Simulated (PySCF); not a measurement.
Gas-phase reaction: (CH3)3SiH + 2 CH3SiH2 → 2 ethylsilane + CH3SiH

Computed with PySCF (xtb for GFN2) and rigid-rotor harmonic-oscillator thermochemistry at 1 bar. † marks an energy on the PBE0/def2-TZVP geometry and frequencies; other levels use their own. MP2 freezes the core. 6-31G* has spherical d functions here. Open shells (unrestricted): CH3SiH2 (multiplicity 2); the rest are closed-shell singlets. GFN2 has no spin-polarisation term. B3LYP is the form with VWN-RPA correlation. CH3SiH2, CH3SiH: computed as isolated molecules; such fragments, hydroxides, amides, oligomers or adducts are transient or little studied in the gas. MP2 isn't extrapolated to the basis-set limit.

```json
[
 {"level": "B3LYP/6-31G*", "ΔH°(298 K), kJ": "-5"},
 {"level": "B3LYP/def2-TZVP†", "ΔH°(298 K), kJ": "9"},
 {"level": "BLYP/def2-TZVP†", "ΔH°(298 K), kJ": "…"},
 {"level": "GFN2-xTB", "ΔH°(298 K), kJ": "-194"},
 {"level": "HF/6-31G*", "ΔH°(298 K), kJ": "…"},
 {"level": "M06-2X/def2-TZVP†", "ΔH°(298 K), kJ": "…"},
 {"level": "MP2/def2-TZVPP†", "ΔH°(298 K), kJ": "20"},
 {"level": "PBE/def2-SVP", "ΔH°(298 K), kJ": "9"},
 {"level": "r2SCAN/def2-TZVP†", "ΔH°(298 K), kJ": "…"},
 {"level": "LDA/def2-TZVP†", "ΔH°(298 K), kJ": "6"},
 {"level": "ωB97X-V/def2-TZVP†", "ΔH°(298 K), kJ": "1"}
]
```

**Question.** Some entries are withheld; supply them.

**Answer.** 
- BLYP/def2-TZVP†, ΔH°(298 K), kJ: 6
- HF/6-31G*, ΔH°(298 K), kJ: 45
- M06-2X/def2-TZVP†, ΔH°(298 K), kJ: 15
- r2SCAN/def2-TZVP†, ΔH°(298 K), kJ: 54
